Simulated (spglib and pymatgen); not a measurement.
Space group Pnma (No. 62); a = 9.580 Å, b = 4.140 Å, c = 15.514 Å, α = 90.00°, β = 90.00°, γ = 90.00°

```json
[
 {"atom": "Cd", "site": "4c", "symmetry": ".m.", "x": "0.1686", "y": "0.2500", "z": "0.4472"},
 {"atom": "In", "site": "4c", "symmetry": ".m.", "x": "0.0360", "y": "0.7500", "z": "0.1765"},
 {"atom": "Br", "site": "4c", "symmetry": ".m.", "x": "0.1647", "y": "0.2500", "z": "0.0077"},
 {"atom": "Br", "site": "4c", "symmetry": ".m.", "x": "0.2917", "y": "0.2500", "z": "0.2896"},
 {"atom": "Br", "site": "4c", "symmetry": ".m.", "x": "0.0189", "y": "0.2500", "z": "0.6039"}
]
```

All Br atoms are moved by 0.15 Å along [001], the rest is kept.

Q: What space group results, and how do the sites split?

A: Orthorhombic, point group mm2 (order 4, from 8), Pearson symbol oP20. Sites in one of the equivalent settings:

Space group Pmn2₁ (No. 31); a = 4.140 Å, b = 9.580 Å, c = 15.514 Å, α = β = γ = 90.00°

| atom | site | symmetry | x | y | z |
|---|---|---|---|---|---|
| Cd | 2a | m.. | 0.0000 | 0.9186 | 0.4472 |
| Cd | 2a | m.. | 0.0000 | 0.4186 | 0.0528 |
| In | 2a | m.. | 0.0000 | 0.2140 | 0.6765 |
| In | 2a | m.. | 0.5000 | 0.2860 | 0.3235 |
| Br | 2a | m.. | 0.0000 | 0.4147 | 0.4827 |
| Br | 2a | m.. | 0.5000 | 0.0853 | 0.4980 |
| Br | 2a | m.. | 0.0000 | 0.0417 | 0.2799 |
| Br | 2a | m.. | 0.0000 | 0.5417 | 0.2008 |
| Br | 2a | m.. | 0.5000 | 0.2311 | 0.0943 |
| Br | 2a | m.. | 0.0000 | 0.2689 | 0.8864 |

Structure: Materials Project mp-505222, relaxed with DFT. Worked out with spglib and pymatgen to 0.01 Å.
